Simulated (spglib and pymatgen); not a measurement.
This cell was written in a non-standard basis with a shifted origin.

```
CELL_PARAMETERS angstrom
      1.86388    -5.09062    -6.38825
      3.23356     3.77835    -0.13036
      7.96697    -0.35669    -2.56874
ATOMIC_POSITIONS crystal
  Ge 0.98162 0.32932 0.31483
  Ge 0.81784 0.99599 0.81195
  Ge 0.49027 0.17130 0.47285
  Ge 0.81784 0.17130 0.14528
  Ge 0.49027 0.01328 0.13952
  Ge 0.32648 0.34661 0.96997
  Ta 0.15405 0.00464 0.47574
  Ta 0.65405 0.33797 0.64240
  Ta 0.15405 0.17130 0.80907
```

Find the space group, the conventional cell and the occupied Wyckoff positions.

Hexagonal, point group 622, Pearson symbol hP9; the primitive cell holds 9 atoms. Sites, in one of the equivalent choices of origin:

Space group P6₂22 (No. 180); a = 4.975 Å, b = 4.975 Å, c = 6.742 Å, α = 90.00°, β = 90.00°, γ = 120.00°

| atom | site | symmetry | x | y | z |
|---|---|---|---|---|---|
| Ta | 3d | 222 | 0.5000 | 0.0000 | 0.5000 |
| Ge | 6j | ..2 | 0.3276 | 0.1638 | 0.1667 |

The structure is the DFT-relaxed one (GGA, GGA+U or r2SCAN) of Materials Project entry mp-7558. Analysis: spglib and pymatgen, 0.01 Å.
